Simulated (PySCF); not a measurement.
Gas-phase reaction: 4 H2Te + C5H8 (cyclic) + C3H8 → 4 Te(CH3)2

Computed with PySCF and rigid-rotor harmonic-oscillator thermochemistry at 1 bar. † marks an energy on the PBE0/def2-TZVP geometry and frequencies. MP2 and CCSD(T) freeze the core. All species are closed-shell singlets. Te: scalar-relativistic def2 core potential, no spin-orbit coupling. MP2 isn't extrapolated to the basis-set limit; its ΔH°(298 K) is -1.2 kJ in def2-SVP and -137.2 kJ in def2-TZVPP. CCSD(T) isn't extrapolated to the basis-set limit. The harmonic model lacks anharmonicity and excited electronic states, which grow with temperature; levels with a mode under 35 cm⁻¹ are left out. Internal rotation in C3H8 is treated as a harmonic vibration of one conformer, which makes the entropy rough. Soft modes under 120 cm⁻¹ make the harmonic entropy rough for Te(CH3)2.

```json
[
 {"level": "CCSD(T)/def2-SVP†", "ΔE electronic, kJ": "-27", "ΔH°(298 K), kJ": "36", "ΔS°(298 K), J/K": "-214", "ΔG°(1000 K), kJ": "236"},
 {"level": "MP2/def2-TZVPP†", "ΔE electronic, kJ": "-200", "ΔH°(298 K), kJ": "-137", "ΔS°(298 K), J/K": "-214", "ΔG°(1000 K), kJ": "63"},
 {"level": "PBE/def2-TZVP†", "ΔE electronic, kJ": "-161", "ΔH°(298 K), kJ": "-99", "ΔS°(298 K), J/K": "-214", "ΔG°(1000 K), kJ": "102"},
 {"level": "PBE0/def2-SVP†", "ΔE electronic, kJ": "-85", "ΔH°(298 K), kJ": "-23", "ΔS°(298 K), J/K": "-214", "ΔG°(1000 K), kJ": "178"},
 {"level": "LDA/def2-TZVP†", "ΔE electronic, kJ": "-137", "ΔH°(298 K), kJ": "-75", "ΔS°(298 K), J/K": "-214", "ΔG°(1000 K), kJ": "125"}
]
```
ΔH° is lowest at MP2/def2-TZVPP† and highest at CCSD(T)/def2-SVP†. No reference value is set beside these.
